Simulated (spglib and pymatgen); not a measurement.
## La4CdIr in F-43m

Space group F-43m (No. 216); a = b = c = 14.295 Å, α = β = γ = 90.00°

| atom | site | symmetry | x | y | z |
|---|---|---|---|---|---|
| La | 16e | .3m | 0.0971 | 0.0971 | 0.0971 |
| La | 24g | 2.mm | 0.2500 | 0.2500 | 0.5595 |
| La | 24f | 2.mm | 0.0000 | 0.0000 | 0.3093 |
| Cd | 16e | .3m | 0.3285 | 0.3285 | 0.3285 |
| Ir | 16e | .3m | 0.8908 | 0.8908 | 0.8908 |

**Question.** Do the factor-group analysis of the Γ-point phonons.

**Answer.** Point group -43m, 24 atoms in the primitive cell, 72 modes. Γ = 5A1 + 5E + 7T1 + 12T2. Acoustic: T2. IR active: 11T2. Raman active: 5A1 + 5E + 11T2. Silent: 7T1. (Labels as in phonopy's character tables, standard setting.)

**Question.** Can this crystal be polar, piezoelectric or chiral, and how many independent tensor components has it?

**Answer.** 
| Quantity | Value |
|---|---|
| Point group | -43m |
| Centre of inversion | no |
| Chiral (Sohncke) group | no |
| Spontaneous polarisation | forbidden |
| Dielectric tensor | 1 independent; non-zero ε11, ε22, ε33 |
| Piezoelectric tensor | 1 independent; non-zero d14, d25, d36 |
| Elastic tensor | 3 independent; non-zero C11, C12, C13, C22, C23, C33, C44, C55, C66 |

(Cartesian frame: a along x, b in the xy plane; Voigt indices.)

The structure is the DFT-relaxed one (GGA, GGA+U or r2SCAN) of Materials Project entry mp-1211420. By spglib and pymatgen, symprec 0.01 Å.
